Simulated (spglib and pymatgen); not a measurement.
Simulated powder pattern, Cu Kα, λ = 1.54184 Å (kinematic, ideal powder, no thermal factors, no anomalous dispersion; the 14 strongest lines at most, above 1 %, up to 2θ = 90°):

```csv
2θ (°),I/Imax (%)
20.44,7.8
29.06,100
35.79,1.6
41.56,38
46.74,2.8
51.51,39
60.23,23
64.31,1.1
68.25,17
75.84,7.4
83.18,20
```

Task: To which candidate does the pattern belong?
A) Rb2PdF6, Fm-3m (No. 225), a = b = c = 8.4877 Å, α = β = γ = 90.00°
B) RbPdF3, Pm-3m (No. 221), a = b = c = 4.3457 Å, α = β = γ = 90.00°
C) RbPd2F5, Imma (No. 74), a = 6.2948 Å, b = 7.6957 Å, c = 10.6390 Å, α = β = γ = 90.00°

Result: B, RbPdF3, Pm-3m (No. 221), a = b = c = 4.3457 Å, α = β = γ = 90.00°

Other candidates: RbPd2F5, DFT-relaxed, Materials Project mp-8958; Rb2PdF6, DFT-relaxed, Materials Project mp-14088.

Structure: Materials Project mp-9060, relaxed with DFT. Analysis: spglib and pymatgen, 0.01 Å.
